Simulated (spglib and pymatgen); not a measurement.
**Nb$_{2}$Si$_{2}$SO$_{12}$ in Cc**

```cif
data_Nb8O48S4Si8
_chemical_formula_sum 'Nb8 Si8 S4 O48'
_space_group_name_H-M_alt 'Cc'
_space_group_IT_number 9
_space_group_name_Hall 'C -2yc'
_cell_length_a 15.48314
_cell_length_b 8.92266
_cell_length_c 9.28408
_cell_angle_alpha 90.000
_cell_angle_beta 124.414
_cell_angle_gamma 90.000
loop_
_space_group_symop_operation_xyz
  'x, y, z'
  'x, -y, z+1/2'
  'x+1/2, y+1/2, z'
  'x+1/2, -y+1/2, z+1/2'
loop_
_atom_site_label
_atom_site_type_symbol
_atom_site_symmetry_multiplicity
_atom_site_Wyckoff_symbol
_atom_site_fract_x
_atom_site_fract_y
_atom_site_fract_z
_atom_site_occupancy
Nb1 Nb 4 a 0.38790 0.74860 0.42640 1
Nb2 Nb 4 a 0.10330 0.26650 0.07320 1
Si1 Si 4 a 0.49580 0.03540 0.74840 1
Si2 Si 4 a 0.35810 0.39090 0.25000 1
S1 S 4 a 0.14150 0.10490 0.74920 1
O1 O 4 a 0.42870 0.07330 0.07990 1
O2 O 4 a 0.05080 0.17640 0.59150 1
O3 O 4 a 0.36160 0.36080 0.07920 1
O4 O 4 a 0.07270 0.56980 0.42130 1
O5 O 4 a 0.46430 0.32000 0.42110 1
O6 O 4 a 0.14230 0.12910 0.90600 1
O7 O 4 a 0.42690 0.14320 0.78710 1
O8 O 4 a 0.35750 0.57070 0.28590 1
O9 O 4 a 0.23660 0.17590 0.77110 1
O10 O 4 a 0.07360 0.35880 0.22300 1
O11 O 4 a 0.14610 0.05700 0.22250 1
O12 O 4 a 0.25230 0.31200 0.21410 1
```

Task: How many optical modes are there at Γ, of which symmetry, and which show in IR and Raman spectra?

Result: Point group m, 34 atoms in the primitive cell, 102 modes. Γ = 51A' + 51A''. Acoustic: 2A' + A''. IR active: 49A' + 50A''. Raman active: 49A' + 50A''. Silent: none. (Labels as in phonopy's character tables, standard setting.)

Structure: Materials Project mp-2715784, relaxed with DFT. Worked out with spglib and pymatgen to 0.01 Å.
